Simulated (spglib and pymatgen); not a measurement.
Lu2Se3: one structure

```cif
data_Lu32Se48
_chemical_formula_sum 'Lu32 Se48'
_space_group_name_H-M_alt 'Fddd :1'
_space_group_IT_number 70
_space_group_name_Hall 'F 2 2 -1d'
_cell_length_a 8.00487
_cell_length_b 11.23570
_cell_length_c 23.87354
_cell_angle_alpha 90.000
_cell_angle_beta 90.000
_cell_angle_gamma 90.000
loop_
_space_group_symop_operation_xyz
  'x, y, z'
  '-x, -y, z'
  'x, -y, -z'
  '-x, y, -z'
  '-x+1/4, -y+1/4, -z+1/4'
  'x+1/4, y+1/4, -z+1/4'
  '-x+1/4, y+1/4, z+1/4'
  'x+1/4, -y+1/4, z+1/4'
  'x, y+1/2, z+1/2'
  '-x, -y+1/2, z+1/2'
  'x, -y+1/2, -z+1/2'
  '-x, y+1/2, -z+1/2'
  '-x+1/4, -y+3/4, -z+3/4'
  'x+1/4, y+3/4, -z+3/4'
  '-x+1/4, y+3/4, z+3/4'
  'x+1/4, -y+3/4, z+3/4'
  'x+1/2, y, z+1/2'
  '-x+1/2, -y, z+1/2'
  'x+1/2, -y, -z+1/2'
  '-x+1/2, y, -z+1/2'
  '-x+3/4, -y+1/4, -z+3/4'
  'x+3/4, y+1/4, -z+3/4'
  '-x+3/4, y+1/4, z+3/4'
  'x+3/4, -y+1/4, z+3/4'
  'x+1/2, y+1/2, z'
  '-x+1/2, -y+1/2, z'
  'x+1/2, -y+1/2, -z'
  '-x+1/2, y+1/2, -z'
  '-x+3/4, -y+3/4, -z+1/4'
  'x+3/4, y+3/4, -z+1/4'
  '-x+3/4, y+3/4, z+1/4'
  'x+3/4, -y+3/4, z+1/4'
loop_
_atom_site_label
_atom_site_type_symbol
_atom_site_symmetry_multiplicity
_atom_site_Wyckoff_symbol
_atom_site_fract_x
_atom_site_fract_y
_atom_site_fract_z
_atom_site_occupancy
Lu1 Lu 16 g 0.00000 0.00000 0.41613 1
Lu2 Lu 16 g 0.00000 0.00000 0.24765 1
Se1 Se 16 e 0.25622 0.00000 0.00000 1
Se2 Se 32 h 0.00691 0.24735 0.58123 1
```

List the strongest reflections for neutron radiation (λ = 1.5401 Å).

Simulated powder pattern, neutron, λ = 1.5401 Å (kinematic, ideal powder, no thermal factors, coherent scattering alone; the 30 strongest lines at most, above 1 %, up to 2θ = 90°):

```tsv
2θ (°)	d (Å)	I/Imax (%)	hkl
14.07	6.289	16	(111)
14.83	5.968	2.6	(004)
17.43	5.083	3.3	(022)
23.06	3.852	4.9	(115)
26.51	3.359	3.4	(131)
27.33	3.260	7.7	(220)
27.44	3.247	7.8	(026)
31.67	2.822	96	(206)
31.82	2.809	48	(040)
39.46	2.281	3.7	(315)
43.92	2.059	2.6	(1 1 11)
45.26	2.001	25	(400)
45.51	1.991	100	(246)
45.54	1.989	25	(0 0 12)
53.74	1.704	4.3	(426)
53.93	1.698	4.5	(2 2 12)
56.39	1.630	35	(440)
56.63	1.624	35	(0 4 12)
66.16	1.411	27	(4 0 12)
66.50	1.404	14	(080)
73.10	1.293	2.7	(466)
73.25	1.291	2.8	(2 6 12)
75.00	1.265	23	(606)
75.29	1.261	46	(4 4 12)+(0 6 14)
75.42	1.259	23	(2 0 18)
75.53	1.257	46	(286)
83.77	1.153	40	(646)
84.11	1.150	20	(480)
84.18	1.149	40	(2 4 18)
84.31	1.147	20	(0 8 12)
```

Coordinates from mp-1189125 of the Materials Project (computed, not measured). Worked out with spglib and pymatgen to 0.01 Å.
